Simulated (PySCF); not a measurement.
Gas-phase reaction: GeF4 + Br2 = GeBr2 + 2 F2

Energies from PySCF, thermal terms from the rigid-rotor harmonic-oscillator model, ideal gas at 1 bar. † marks an energy on the PBE0/def2-TZVP geometry and frequencies. CCSD(T) freezes the core. All species are closed-shell singlets. B3LYP is the form with VWN-RPA correlation. Br, Ge: all electrons, no relativistic terms. CCSD(T) isn't extrapolated to the basis-set limit; its ΔH°(298 K) is 1070.3 kJ in def2-SVP and 1111.4 kJ in def2-TZVPP. The harmonic model lacks anharmonicity and excited electronic states, which grow with temperature; levels with a mode under 35 cm⁻¹ are left out. Soft modes under 120 cm⁻¹ make the harmonic entropy rough for GeBr2.

ΔH° and ΔS° at 298 K: B3LYP/def2-TZVP† 1055 kJ, 174 J/K; CCSD(T)/def2-SVP† 1070 kJ, 174 J/K; HF/def2-TZVP† 1204 kJ, 174 J/K; PBE0/def2-QZVP† 1087 kJ, 174 J/K; r2SCAN/def2-TZVP† 1086 kJ, 174 J/K.

Q: With the heat capacities included, give log10 K (1 bar) at 800, 1000, 1200, 1600, 2500 K from B3LYP/def2-TZVP†, CCSD(T)/def2-SVP†, HF/def2-TZVP†, PBE0/def2-QZVP†, r2SCAN/def2-TZVP†.

A: 
```
T (K)  B3LYP/def2-TZVP†  CCSD(T)/def2-SVP†  HF/def2-TZVP†  PBE0/def2-QZVP†  r2SCAN/def2-TZVP†
-----  ----------------  -----------------  -------------  ---------------  -----------------
800               -59.9              -60.9          -69.6            -62.0              -61.9
1000              -46.2              -47.0          -54.0            -47.9              -47.8
1200              -37.1              -37.7          -43.6            -38.5              -38.4
1600              -25.7              -26.2          -30.6            -26.8              -26.7
2500              -13.5              -13.9          -16.7            -14.2              -14.2
```
